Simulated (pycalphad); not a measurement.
Source of the numbers: pycalphad with the COST 507 light-alloy database (1999); pressure 1 atm. The data set is of 1999 and partly superseded.

## Al-0.57Zn-1.61Sn (at.%): equilibrium cooling sequence

```json
[
 {"T (K)": "921.4", "phases above": "liquid", "phases below": "fcc + liquid"},
 {"T (K)": "498.4", "phases above": "fcc + liquid", "phases below": "bct (Sn) + fcc + liquid"},
 {"T (K)": "498.2", "phases above": "bct (Sn) + fcc + liquid", "phases below": "bct (Sn) + fcc"}
]
```

Changes were sought between steps of 40 K, so a narrower field can be missed.
